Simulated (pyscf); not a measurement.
5 gas-phase steps of one pattern: four-centre exchange on the singlet surface, H–O + O–Si or H–O + S–Si or H–S + O–Si broken and H–O + O–Si or H–O + S–Si or H–S + O–Si formed. Optimised with ωB97X-D3(BJ)/def2-SVP in PySCF. Electronic energies in eV, from the separated reactants; ΔE‡ at ωB97M-D3(BJ)/def2-TZVP, beside the barrier at PBE/def2-TZVP on the same structures. Rows were drawn at random from the steps of this pattern with a verified saddle, stable references and no exit in the data more than 5 kcal/mol lower.

```csv
row,step,ΔE‡(PBE),ΔE‡
1,H₃Si–S–SiH₃ + H₂O → HO–SiH₃ + H₃Si–SH,0.78,0.89
2,HO–Si(OH)(F)–F + HO–SiH₃ → HO–Si(F)(F)–O–SiH₃ + H₂O,0.83,?
3,H₃Si–O–GeH₃ + H₂O -> HO–SiH₃ + HO–GeH₃,0.88,1.04
4,H₃Si–O–SnH₃ + H₂O -> HO–SiH₃ + HO–SnH₃,0.78,0.93
5,H₃Si–O–SiH₃ + H₂S → H₃Si–SH + HO–SiH₃,1.18,1.43
```

### Question
From a straight line through the complete rows, estimate the missing barrier and say how far the line can be trusted.

### Answer
Over the 4 complete rows the means are +0.91 (ΔE‡(PBE)) and 1.07 (ΔE‡); least squares gives b = 1.30 and a = -0.10 eV, with residuals of 0.01 eV (root mean square; largest 0.02, row 1). For row 2: -0.10 + 1.30 × (+0.83) = 0.98 eV. The computed barrier is 0.92 eV, 0.06 under the line. The line follows the complete rows closely but misses this one by more than their scatter. Each barrier is that of the saddle found. Elements up to Kr have no core potential and no relativistic terms here. Elements past Kr carry the def2 core potentials, without spin-orbit coupling.
